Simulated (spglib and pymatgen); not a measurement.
**RbMgPO4: one structure**

```xyz
28
Lattice="8.9202 0.0000 0.0000 0.0000 5.5167 0.0000 0.0000 0.0000 9.9271" Properties=species:S:1:pos:R:3 pbc="T T T"
Rb     0.0094     1.3792     3.1661
Rb     8.9109     4.1375     6.7610
Rb     4.4507     4.1375     8.1296
Rb     4.4695     1.3792     1.7975
Mg     2.9018     1.3792     5.7729
Mg     6.0185     4.1375     4.1542
Mg     1.5584     4.1375     0.8094
Mg     7.3619     1.3792     9.1177
P      2.5636     4.1375     4.1188
P      6.3566     1.3792     5.8083
P      1.8965     1.3792     9.0823
P      7.0237     4.1375     0.8448
O      1.9939     4.1375     2.6839
O      6.9263     1.3792     7.2432
O      2.4662     1.3792     7.6474
O      6.4541     4.1375     2.2797
O      4.1021     4.1375     4.0852
O      4.8181     1.3792     5.8419
O      0.3580     1.3792     9.0488
O      8.5623     4.1375     0.8783
O      2.0388     5.3975     4.8675
O      6.8814     0.1193     5.0596
O      2.4213     0.1193     9.8310
O      6.4989     5.3975     0.0961
O      6.4989     2.8776     0.0961
O      2.4213     2.6391     9.8310
O      6.8814     2.6391     5.0596
O      2.0388     2.8776     4.8675
```

### Question
Reduce this cell to its standard setting and name the space group.

### Answer
Orthorhombic, point group mmm, Pearson symbol oP28; the primitive cell holds 28 atoms. Sites, in one of the equivalent choices of origin:

Space group Pnma (No. 62); a = 8.9202 Å, b = 5.5167 Å, c = 9.9271 Å, α = 90.00°, β = 90.00°, γ = 90.00°

```tsv
atom	site	symmetry	x	y	z
Rb	4c	.m.	0.0010	0.2500	0.3189
Mg	4c	.m.	0.1747	0.7500	0.0815
P	4c	.m.	0.2126	0.2500	0.9149
O	4c	.m.	0.2235	0.7500	0.2704
O	4c	.m.	0.0401	0.2500	0.9115
O	8d	1	0.2286	0.5216	0.4903
```

Structure: Materials Project mp-1193749, relaxed with DFT. (spglib and pymatgen; tolerance 0.01 Å.)
